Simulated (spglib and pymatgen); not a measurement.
Space group P-62m (No. 189); a = 9.285 Å, b = 9.285 Å, c = 4.107 Å, α = 90.00°, β = 90.00°, γ = 120.00°

```tsv
atom	site	symmetry	x	y	z
Ba	2c	-6..	0.3333	0.6667	0.0000
Eu	3g	m2m	0.2538	0.2538	0.5000
Si	1a	-62m	0.0000	0.0000	0.0000
Si	3f	m2m	0.0000	0.2569	0.0000
Si	3g	m2m	0.6017	0.6017	0.5000
```

In the conventional cell, repeated periodically, the Ba atom at (0.3333, 0.6667, 0.0000) of the first cell is replaced by Sc; no atom relaxes.

**Question.** Give the symmetry of the changed crystal and its independent sites.

**Answer.** Hexagonal, point group -6 (order 6, from 12), Pearson symbol hP12. Sites in one of the equivalent settings:

Space group P-6 (No. 174); a = b = 9.285 Å, c = 4.107 Å, α = β = 90.00°, γ = 120.00°

```csv
atom,site,symmetry,x,y,z
Sc,1c,-6..,0.3333,0.6667,0.0000
Ba,1e,-6..,0.6667,0.3333,0.0000
Eu,3k,m..,0.2538,0.2538,0.5000
Si,1a,-6..,0.0000,0.0000,0.0000
Si,3j,m..,0.0000,0.2569,0.0000
Si,3k,m..,0.6017,0.6017,0.5000
```

Coordinates from mp-1102914 of the Materials Project (computed, not measured). Worked out with spglib and pymatgen to 0.01 Å.
